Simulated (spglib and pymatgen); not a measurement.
**TbGa2Ni3 in P-62m**

Space group P-62m (No. 189); a = b = 8.7144 Å, c = 4.0421 Å, α = β = 90.00°, γ = 120.00°

```tsv
atom	site	symmetry	x	y	z
Tb	2d	-6..	0.3333	0.6667	0.5000
Tb	1a	-62m	0.0000	0.0000	0.0000
Ga	3g	m2m	0.2715	0.2715	0.5000
Ga	3f	m2m	0.0000	0.4774	0.0000
Ni	6j	m..	0.2020	0.3733	0.0000
Ni	3g	m2m	0.7098	0.7098	0.5000
```

Task: Expand the sites to the full conventional cell.

Result: 18 atoms, in fractional coordinates:

```csv
atom,x,y,z
Tb,0.3333,0.6667,0.5000
Tb,0.6667,0.3333,0.5000
Tb,0.0000,0.0000,0.0000
Ga,0.0000,0.7285,0.5000
Ga,0.2715,0.2715,0.5000
Ga,0.7285,0.0000,0.5000
Ga,0.0000,0.4774,0.0000
Ga,0.4774,0.0000,0.0000
Ga,0.5226,0.5226,0.0000
Ni,0.1713,0.7980,0.0000
Ni,0.2020,0.3733,0.0000
Ni,0.3733,0.2020,0.0000
Ni,0.6267,0.8287,0.0000
Ni,0.7980,0.1713,0.0000
Ni,0.8287,0.6267,0.0000
Ni,0.0000,0.2902,0.5000
Ni,0.2902,0.0000,0.5000
Ni,0.7098,0.7098,0.5000
```

Structure: Materials Project mp-1217547, relaxed with DFT. (spglib and pymatgen; tolerance 0.01 Å.)
